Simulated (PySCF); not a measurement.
Isomers of C2H3NO. All species are isolated molecules in the gas phase. One relaxed conformer stands for each flexible species; it need not be the lowest. Strings in code marks are SMILES.

The S1–T1 gap (TDA) from two functionals at the same geometries (B3LYP-D3(BJ)/def2-TZVP), both in PySCF: PBE-D3(BJ)/def2-TZVP and M06-2X/def2-TZVP. Excitations are Tamm–Dancoff values on a coarser integration grid. The basis has no diffuse functions, so Rydberg states are missing or too high.

```csv
species,M06-2X/def2-TZVP (eV)
`[H]/N=C1\CO1`,0.61
`C(=C=N)O`,0.40
`NC#CO`,0.18
`NC=C=O`,0.28
```

Task: What does PBE-D3(BJ)/def2-TZVP give for each?

Result: 
- `[H]/N=C1\CO1`: 0.75
- `C(=C=N)O`: 0.53
- `NC#CO`: 0.27
- `NC=C=O`: 0.41
Over these rows, drawn at random from the members with no instability flagged (it was tested for open shells, ions and some series alone), PBE minus M06-2X: mean +0.12 eV, from +0.09 eV to +0.14 eV.
